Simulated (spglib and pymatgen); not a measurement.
## K3FeO4 in Pnma

```cif
data_Fe4K12O16
_chemical_formula_sum 'K12 Fe4 O16'
_space_group_name_H-M_alt 'Pnma'
_space_group_IT_number 62
_space_group_name_Hall '-P 2ac 2n'
_cell_length_a 7.62848
_cell_length_b 9.02635
_cell_length_c 7.77806
_cell_angle_alpha 90.000
_cell_angle_beta 90.000
_cell_angle_gamma 90.000
loop_
_atom_site_label
_atom_site_type_symbol
_atom_site_symmetry_multiplicity
_atom_site_Wyckoff_symbol
_atom_site_fract_x
_atom_site_fract_y
_atom_site_fract_z
_atom_site_occupancy
K1 K 8 d 0.03655 0.53558 0.28122 1
K2 K 4 c 0.16862 0.25000 0.05748 1
Fe1 Fe 4 c 0.22645 0.25000 0.50740 1
O1 O 4 c 0.21271 0.25000 0.72483 1
O2 O 4 c 0.02146 0.25000 0.42177 1
O3 O 8 d 0.31542 0.07904 0.45769 1
```

### Question
Do the factor-group analysis of the Γ-point phonons.

### Answer
Point group mmm, 32 atoms in the primitive cell, 96 modes. Γ = 14Ag + 10B1g + 14B2g + 10B3g + 10Au + 14B1u + 10B2u + 14B3u. Acoustic: B1u + B2u + B3u. IR active: 13B1u + 9B2u + 13B3u. Raman active: 14Ag + 10B1g + 14B2g + 10B3g. Silent: 10Au. (Labels as in phonopy's character tables, standard setting.)

### Question
State what symmetry allows for the dielectric, piezoelectric and elastic tensors.

### Answer
| Property | Value |
|---|---|
| Point group | mmm |
| Centre of inversion | yes |
| Chiral (Sohncke) group | no |
| Spontaneous polarisation | forbidden |
| Dielectric tensor | 3 independent; non-zero ε11, ε22, ε33 |
| Piezoelectric tensor | all zero |
| Elastic tensor | 9 independent; non-zero C11, C12, C13, C22, C23, C33, C44, C55, C66 |

(Cartesian frame: a along x, b in the xy plane; Voigt indices.)

The structure is the DFT-relaxed one (GGA, GGA+U or r2SCAN) of Materials Project entry mp-28696. Worked out with spglib and pymatgen to 0.01 Å.
